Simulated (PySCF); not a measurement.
Re(O)3(Cl) anion (ClO₃Re), SMILES [Re](=[O])(=[O])([Cl])=[O] (connectivity only; charge and spin as stated), charge -1, multiplicity 2.

Coordinates come from a B3LYP-D3(BJ)/def2-SVPD optimisation. The spin state was assumed, not searched. The isomer is the one that the SMILES or the coordinates give; other isomers of the formula were not compared. The def2 effective core potentials stand for the cores of Re; spin–orbit coupling is left out.

Two levels are set side by side: PBE/def2-SVPD (PySCF) and ωB97X/def2-SVPD (PySCF). Same geometry, gas phase. Differences are taken from unrounded values.

```csv
quantity,ωB97X,PBE,PBE minus ωB97X
α-spin orbital gap (eV),7.72,1.03,-6.68
β-spin orbital gap (eV),10.36,3.87,-6.49
mean polarisability (bohr³),72.9,79.5,6.6
```

PBE's more diffuse valence density responds more strongly to a field. Differences between two approximate levels are no errors against the true value.

Rough cost on one machine, each run with all the roots and properties that it gave: ωB97X against PBE within a factor of 2.
